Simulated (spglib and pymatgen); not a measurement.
BaCu: one structure

A powder of BaCu is hexagonal.

Simulated powder pattern, Cu Kα, λ = 1.54184 Å (kinematic, ideal powder, no thermal factors, no anomalous dispersion; the 18 strongest lines at most, above 1 %, up to 2θ = 90°):

```csv
2θ (°),I/Imax (%)
10.49,58
21.08,10
23.16,15
23.76,30
28.14,100
31.51,41
35.42,50
40.69,59
42.14,12
42.91,17
50.20,20
52.35,9.5
55.03,14
60.62,35
66.53,16
70.65,13
74.05,9.5
89.59,12
```

Q: Assign Miller indices and find the cell.

A: Centring P, a = b = 4.4349 Å, c = 16.8608 Å, α = β = 90.00°, γ = 120.00°. Lines: 10.49° (0002), 21.08° (0004), 23.16° (1 0 -1 0), 23.76° (1 0 -1 1), 28.14° (1 0 -1 3), 31.51° (1 0 -1 4), 35.42° (1 0 -1 5), 40.69° (1 1 -2 0), 42.14° (1 1 -2 2), 42.91° (0008), 50.20° (2 0 -2 3), 52.35° (2 0 -2 4), 55.03° (2 0 -2 5), 60.62° (1 1 -2 8), 66.53° (2 1 -3 3), 70.65° (2 1 -3 5), 74.05° (3 0 -3 0), 89.59° (3 0 -3 8). The structure behind the pattern has space group P6₃/mmc (No. 194); the lines alone need not fix it.

Coordinates from mp-30428 of the Materials Project (computed, not measured). Worked out with spglib and pymatgen to 0.01 Å.
